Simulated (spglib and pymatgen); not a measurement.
Space group P-3m1 (No. 164); a = 4.083 Å, b = 4.083 Å, c = 6.679 Å, α = 90.00°, β = 90.00°, γ = 120.00°

| atom | site | symmetry | x | y | z |
|---|---|---|---|---|---|
| Mg | 1a | -3m. | 0.0000 | 0.0000 | 0.0000 |
| Al | 2d | 3m. | 0.6667 | 0.3333 | 0.3653 |
| Si | 2d | 3m. | 0.3333 | 0.6667 | 0.2437 |

Task: List the spots of the zero-order Laue zone for the beam along [011].

Result: one of each Friedel pair, out to 0.96 1/Å (kinematic intensities, thin crystal, no double diffraction; above 0.5 % of the strongest):

```csv
hkl,g (1/Å),d (Å),I (%)
100,0.283,3.536,45
1 -1 1,0.320,3.125,100
0 1 -1,0.320,3.125,17
2 -1 1,0.512,1.953,1.0
1 1 -1,0.512,1.953,1.0
200,0.566,1.768,9.1
1 -2 2,0.574,1.742,14
0 2 -2,0.640,1.563,67
3 -1 1,0.763,1.311,2.3
2 1 -1,0.763,1.311,12
3 -2 2,0.806,1.241,37
300,0.848,1.179,52
2 -3 3,0.873,1.146,12
1 -3 3,0.873,1.146,18
3 -3 3,0.960,1.042,8.0
0 3 -3,0.960,1.042,8.0
```

The structure is the DFT-relaxed one (GGA, GGA+U or r2SCAN) of Materials Project entry mp-3833. Analysis: spglib and pymatgen, 0.01 Å.
